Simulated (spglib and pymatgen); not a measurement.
Simulated powder pattern, Cu Kα1, λ = 1.54056 Å (kinematic, ideal powder, no thermal factors, no anomalous dispersion; the 14 strongest lines at most, above 1 %, up to 2θ = 90°):

```tsv
2θ (°)	I/Imax (%)
33.28	30
35.70	38
35.86	72
36.41	32
41.52	55
41.71	29
41.73	52
41.88	100
42.15	53
42.56	52
46.93	46
68.36	22
76.01	27
77.43	31
```

To which candidate does the pattern belong?
A. ErZnGa, P6₃/mmc (No. 194), a = b = 4.4071 Å, c = 7.0780 Å, α = β = 90.00°, γ = 120.00°
B. Zr6Ga2Fe, P-62m (No. 189), a = b = 7.8466 Å, c = 3.3540 Å, α = β = 90.00°, γ = 120.00°
C. Er(GaFe)6, Immm (No. 71), a = 5.0261 Å, b = 8.4892 Å, c = 8.6540 Å, α = β = γ = 90.00°
D. Er2GaCo2, Immm (No. 71), a = 4.0799 Å, b = 5.2901 Å, c = 8.1729 Å, α = β = γ = 90.00°

C, Er(GaFe)6, Immm (No. 71), a = 5.0261 Å, b = 8.4892 Å, c = 8.6540 Å, α = β = γ = 90.00°

Other candidates: Er2GaCo2, DFT-relaxed, Materials Project mp-1207017; Zr6Ga2Fe, DFT-relaxed, Materials Project mp-1080526; ErZnGa, DFT-relaxed, Materials Project mp-1018690.

Structure: Materials Project mp-1104959, relaxed with DFT. Worked out with spglib and pymatgen to 0.01 Å.
